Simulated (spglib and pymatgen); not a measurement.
# CdAu: a form to analyse

```
CELL_PARAMETERS angstrom
      4.77680     0.00000     0.00000
      0.00000     3.03461     0.00000
      0.00000     0.00000     5.21255
ATOMIC_POSITIONS crystal
  Cd 0.75000 0.00000 0.31273
  Cd 0.25000 0.00000 0.68727
  Au 0.75000 0.50000 0.81771
  Au 0.25000 0.50000 0.18229
```

Compute the reciprocal basis b1, b2, b3 (a_i·b_j = 2π δ_ij).

rows in 1/Å:
```
1.3154  0.0000  0.0000
0.0000  2.0705  0.0000
0.0000  0.0000  1.2054
```

Zone volume 3.283 Å⁻³.

How many irreducible k-points remain of a Γ-centred 5×7×5 mesh, with time reversal?

36 of 175.

Coordinates from mp-1404 of the Materials Project (computed, not measured). Worked out with spglib and pymatgen to 0.01 Å.
